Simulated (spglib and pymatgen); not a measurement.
Space group R-3m, hexagonal axes (No. 166); a = 4.571 Å, b = 4.571 Å, c = 21.076 Å, α = 90.00°, β = 90.00°, γ = 120.00°

```json
[
 {"atom": "Be", "site": "3b", "symmetry": "-3m", "x": "0.0000", "y": "0.0000", "z": "0.5000"},
 {"atom": "Be", "site": "6c", "symmetry": "3m", "x": "0.0000", "y": "0.0000", "z": "0.3342"},
 {"atom": "Be", "site": "18h", "symmetry": ".m", "x": "0.5026", "y": "0.0053", "z": "0.0810"},
 {"atom": "Nb", "site": "3a", "symmetry": "-3m", "x": "0.0000", "y": "0.0000", "z": "0.0000"},
 {"atom": "Nb", "site": "6c", "symmetry": "3m", "x": "0.0000", "y": "0.0000", "z": "0.1399"}
]
```

Q: Decompose the zone-centre vibrations into irreducible representations and say which are IR or Raman active.

A: Point group -3m, 12 atoms in the primitive cell, 36 modes. Γ = 4A1g + A2g + 5Eg + A1u + 6A2u + 7Eu. Acoustic: A2u + Eu. IR active: 5A2u + 6Eu. Raman active: 4A1g + 5Eg. Silent: A2g + A1u. (Labels as in phonopy's character tables, standard setting.)

The structure is the DFT-relaxed one (GGA, GGA+U or r2SCAN) of Materials Project entry mp-11273. Worked out with spglib and pymatgen to 0.01 Å.
